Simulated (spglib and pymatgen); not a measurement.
# Mg₃Zn in P6₃/mmc

Space group P6₃/mmc (No. 194); a = b = 6.139 Å, c = 4.787 Å, α = β = 90.00°, γ = 120.00°

| atom | site | symmetry | x | y | z |
|---|---|---|---|---|---|
| Mg | 6h | mm2 | 0.3419 | 0.1709 | 0.2500 |
| Zn | 2c | -6m2 | 0.3333 | 0.6667 | 0.2500 |

Q: Do the factor-group analysis of the Γ-point phonons.

A: Point group 6/mmm, 8 atoms in the primitive cell, 24 modes. Γ = A1g + A2g + 2B1g + E1g + 3E2g + 2A2u + B1u + B2u + 3E1u + E2u. Acoustic: A2u + E1u. IR active: A2u + 2E1u. Raman active: A1g + E1g + 3E2g. Silent: A2g + 2B1g + B1u + B2u + E2u. (Labels as in phonopy's character tables, standard setting.)

The structure is the DFT-relaxed one (GGA, GGA+U or r2SCAN) of Materials Project entry mp-1094451. Worked out with spglib and pymatgen to 0.01 Å.
